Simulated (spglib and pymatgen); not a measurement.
Space group P6/mmm (No. 191); a = 2.456 Å, b = 2.456 Å, c = 3.660 Å, α = 90.00°, β = 90.00°, γ = 120.00°

| atom | site | symmetry | x | y | z |
|---|---|---|---|---|---|
| C | 2c | -6m2 | 0.3333 | 0.6667 | 0.0000 |

Problem. What layers does a cut along (100) meet, and what is the surface unit cell?

Solution. Surface mesh 2.456 Å × 3.660 Å, angle 90.0°, area 8.99 Å². The stacking repeats (up to a lateral shift) every 2.127 Å. Layers (atoms within 0.1 Å grouped), per mesh:

```tsv
layer	height (Å)	atoms	gap to next (Å)
1	0.00	C	0.71
2	0.71	C	1.42
```

Structure: Materials Project mp-568806, relaxed with DFT. (spglib and pymatgen; tolerance 0.01 Å.)
